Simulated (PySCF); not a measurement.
Gas-phase reaction: 2 SiF₄.NH₃ + trisilylamine ⇌ 3 H₃SiNH₂ + 2 SiF₄

Computed with PySCF and rigid-rotor harmonic-oscillator thermochemistry at 1 bar. † marks an energy on the PBE0/def2-TZVP geometry and frequencies; other levels use their own. MP2 and CCSD(T) freeze the core. 6-31G* has spherical d functions here. All species are closed-shell singlets. B3LYP is the form with VWN-RPA correlation. Adducts (SiF₄.NH₃) have no counterpoise correction, and HF, PBE, BLYP, B3LYP and PBE0 lack dispersion. SiF₄.NH₃, H₃SiNH₂: computed as isolated molecules; such fragments, hydroxides, amides, oligomers or adducts are transient or little studied in the gas. MP2 isn't extrapolated to the basis-set limit. CCSD(T) isn't extrapolated to the basis-set limit.

```json
[
 {"level": "B3LYP/def2-TZVP†", "ΔH°(298 K), kJ": "(withheld)"},
 {"level": "CCSD(T)/def2-SVP†", "ΔH°(298 K), kJ": "(withheld)"},
 {"level": "HF/6-31G*", "ΔH°(298 K), kJ": "65"},
 {"level": "MP2/def2-SVP†", "ΔH°(298 K), kJ": "151"},
 {"level": "MP2/def2-TZVPP†", "ΔH°(298 K), kJ": "85"},
 {"level": "PBE/def2-SVP", "ΔH°(298 K), kJ": "138"},
 {"level": "PBE0/def2-TZVP", "ΔH°(298 K), kJ": "(withheld)"},
 {"level": "r2SCAN/def2-TZVP†", "ΔH°(298 K), kJ": "(withheld)"},
 {"level": "ωB97X-V/def2-TZVP†", "ΔH°(298 K), kJ": "96"}
]
```

### Question
What belongs in the gaps?

### Answer

- B3LYP/def2-TZVP†, ΔH°(298 K), kJ: 43
- CCSD(T)/def2-SVP†, ΔH°(298 K), kJ: 151
- PBE0/def2-TZVP, ΔH°(298 K), kJ: 81
- r2SCAN/def2-TZVP†, ΔH°(298 K), kJ: 96
